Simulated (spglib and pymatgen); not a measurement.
A powder of Yb₇In(NiGe₃)₄ is tetragonal.

Simulated powder pattern, Mo Kα, λ = 0.71073 Å (kinematic, ideal powder, no thermal factors, no anomalous dispersion; the 18 strongest lines at most, above 1 %, up to 2θ = 45°):

| 2θ (°) | I/Imax (%) |
|---|---|
| 14.67 | 8.6 |
| 15.19 | 21 |
| 15.70 | 100 |
| 17.12 | 33 |
| 17.61 | 24 |
| 19.17 | 28 |
| 19.71 | 12 |
| 21.25 | 13 |
| 23.70 | 7.5 |
| 24.98 | 17 |
| 26.15 | 16 |
| 27.63 | 8.6 |
| 28.28 | 7.7 |
| 28.77 | 11 |
| 29.66 | 12 |
| 30.66 | 7.0 |
| 31.59 | 14 |
| 32.52 | 7.9 |

Index the lines and give the lattice centring and cell parameters.

Centring P, a = b = 10.381 Å, c = 4.268 Å, α = β = γ = 90.00°. Lines: 14.67° (221), 15.19° (301), 15.70° (131)+(311), 17.12° (231)+(321), 17.61° (420)+(240), 19.17° (002), 19.71° (500)+(340), 21.25° (520)+(250), 23.70° (600), 24.98° (531)+(351), 26.15° (422)+(242), 27.63° (502)+(342), 28.28° (361)+(631), 28.77° (522)+(252), 29.66° (171)+(711), 30.66° (602), 31.59° (133)+(313), 32.52° (651)+(561). The structure behind the pattern has space group P4/m (No. 83); the lines alone need not fix it.

Structure: Materials Project mp-1190414, relaxed with DFT. By spglib and pymatgen, symprec 0.01 Å.
